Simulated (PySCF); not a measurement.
Gas-phase reaction: CrO₂F₂ + 3 O = CrO₃ + 2 FO

Computed with PySCF and rigid-rotor harmonic-oscillator thermochemistry at 1 bar. S°(298 K) at PBE0/def2-TZVP differs from the NASA 1993 table for CrO₃ (+11 J/mol/K); whether the harmonic model or the table's entry is off was not settled. † marks an energy on the PBE0/def2-TZVP geometry and frequencies; other levels use their own. MP2 and CCSD(T) freeze the core. Open shells (unrestricted): O (multiplicity 3, electronic degeneracy 9), FO (multiplicity 2, electronic degeneracy 4); the rest are closed-shell singlets. Spin-orbit splitting is ignored; it lowers the true energy and changes the entropy of O, FO. MP2 isn't extrapolated to the basis-set limit; its ΔH°(298 K) is 140.8 kJ in def2-SVP and 56.8 kJ in def2-TZVPP. CCSD(T) isn't extrapolated to the basis-set limit; its ΔH°(298 K) is 89.8 kJ in def2-SVP and 62.8 kJ in def2-TZVPP. The harmonic model lacks anharmonicity and excited electronic states, which grow with temperature; levels with a mode under 35 cm⁻¹ are left out. Strong static correlation: CrO₃. Warning, large T1 diagnostic: CrO₂F₂, CrO₃ (CCSD(T)/def2-TZVPP†).

```tsv
level	ΔE electronic, kJ	ΔH°(298 K), kJ	ΔS°(298 K), J/K	ΔG°(1800 K), kJ
CCSD(T)/def2-TZVPP†	60	63	-77	233
M06-2X/def2-TZVP†	37	40	-77	210
MP2/def2-SVP†	138	141	-77	311
PBE/def2-TZVP†	-121	-118	-77	52
PBE0/def2-SVP†	0	3	-77	173
PBE0/def2-TZVP	10	13	-77	183
ωB97M-V/def2-TZVP†	11	14	-77	184
```
ΔH° is lowest at PBE/def2-TZVP† and highest at MP2/def2-SVP†. No reference value is set beside these.
